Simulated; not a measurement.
BN (monolayer of hexagonal BN), cut as armchair ribbon, 1.88 nm wide, H-ended edges. Cell contents B16N16H4; atoms relaxed. k-points: Γ-centred 1×1×6 mesh; occupations: Fermi-Dirac, 0.020 eV; spin polarisation not allowed. Scalar-relativistic, no spin-orbit coupling.

 The relaxation kept the symmetry of its start, so a lower minimum of less symmetry isn't excluded.

Problem. Give the electronic structure (gap or metallic character, levels against vacuum) and energy at the level PBE.

Solution. 
- electronic character = not metallic
- Kohn-Sham band gap = 4.52 eV
- character of the gap on the mesh and a band path of the cell's zone = direct
- k-point of the valence-band top (reciprocal lattice units) = (0.000, 0.000, 0.000)
- k-point of the conduction-band bottom (reciprocal lattice units) = (0.000, 0.000, 0.000)
- depth of the highest filled level under the vacuum level = 5.77 eV
- depth of the lowest empty level under the vacuum level = 1.25 eV
- weight of the highest filled level on the outer atoms and the ending = 0.14
- weight of the lowest empty level on the outer atoms and the ending = 0.43
- electron mass at the zone centre = 0.94 mₑ along the axis
- hole mass of the top band at the zone centre = 0.76 mₑ along the axis
- excess energy per atom over the reference cells BN and H2 (static energies, no zero-point motion) = 0.028 eV/atom
- excess energy per length = 0.233 eV/Å
- relaxed period along the axis = 4.362 Å
- change of the period from that of the bulk or sheet = 0.26 %
- change of bonding against the cut = none
- number of neighbours within 1.741 Å (ending not counted) = 2 for 4 atoms, 3 for 28 atoms
- mean B-N distance (least to greatest) = 1.449 Å (1.413 to 1.455)
